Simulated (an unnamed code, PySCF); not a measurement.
System: fluoroboronic acid, sum formula H₂BO₂F, charge 0, multiplicity 1. 
Coordinates optimised at B3LYP-D3(BJ)/def2-TZVP (unnamed code):
SMILES: OB(O)F
```xyz
6

B     -0.0174     0.0136     0.0008
F      0.3228     1.3060     0.0664
O     -1.3369    -0.2935    -0.0072
O      0.9426    -0.9533    -0.0556
H     -1.5039    -1.2399    -0.0557
H      1.8407    -0.6079    -0.0430
```
Charge 0, spin multiplicity 1.

PBE beside other levels, property by property. Valence correlation only, unless marked. Open shells are spin-unrestricted. Spin-orbit coupling is left out. Non-relativistic. CBS marks a two-point X^-3 extrapolation of the correlation energy; Hartree-Fock from the larger set. The bracket is a focal-point correction in the basis named. Rows marked 298 K are enthalpies with B3LYP-D3(BJ) harmonic zero-point and thermal terms. Atomisation energies are electronic, to ground-state atoms; the column to compare with has the core term from cc-pwCVTZ added, other frozen-core levels have none. Frequencies are from the unnamed code or PySCF. Anions need diffuse functions, of which def2-TZVPD holds fewer than the aug- sets. The coupled-cluster column (unnamed code) is a level with limits of its own: (a) RI-MP2/CBS(aug-cc-pVTZ,aug-cc-pVQZ)+[CCSD(T)-MP2]/aug-cc-pVTZ; (b) CCSD(T)/CBS(cc-pVTZ,cc-pVQZ).

```tsv
property	SVWN5/def2-TZVPD (unnamed code)	CAM-B3LYP/def2-TZVPD (unnamed code)	CCSD(T)/cc-pVDZ (unnamed code)	coupled cluster
deprotonation enthalpy (H-O bond), 298 K, to [O-]B(O)F + H+ (kcal/mol)	345.6	351.7	369.0	354.2 (a)
B-O bond dissociation enthalpy, 298 K, to O[B]F + [OH] (HO) (kcal/mol)	168.3	147.1	145.5	151.3 (b)
B-F bond dissociation enthalpy, 298 K, to O[B]O + F atom (kcal/mol)	194.1	172.0	163.7	175.1 (a)
atomisation energy (kcal/mol)	750.8	646.8	591.0	648.8 (b)
H-O bond dissociation enthalpy, 298 K, to [O]B(O)F + H atom (kcal/mol)	130.8	116.6	111.2	120.7 (b)
proton affinity at O, enthalpy at 298 K, to OB([OH2+])F (kcal/mol)	163.0	166.2	173.3	168.0 (b)
```

Task: What does PBE/def2-TZVPD (unnamed code) give for each property, and on which side of coupled cluster does it fall?

Result: 
- deprotonation enthalpy (H-O bond), 298 K, to [O-]B(O)F + H+: PBE lies 4.0 kcal/mol below coupled cluster; PBE gives 350.2 kcal/mol.
- B-O bond dissociation enthalpy, 298 K, to O[B]F + [OH] (HO): PBE lies 5.7 kcal/mol below coupled cluster; PBE gives 145.6 kcal/mol.
- B-F bond dissociation enthalpy, 298 K, to O[B]O + F atom: PBE lies 4.7 kcal/mol below coupled cluster; PBE gives 170.4 kcal/mol.
- atomisation energy: PBE lies 9.1 kcal/mol above coupled cluster; PBE gives 657.9 kcal/mol.
- H-O bond dissociation enthalpy, 298 K, to [O]B(O)F + H atom: PBE lies 6.7 kcal/mol below coupled cluster; PBE gives 114.0 kcal/mol.
- proton affinity at O, enthalpy at 298 K, to OB([OH2+])F: PBE lies 0.8 kcal/mol below coupled cluster; PBE gives 167.2 kcal/mol.
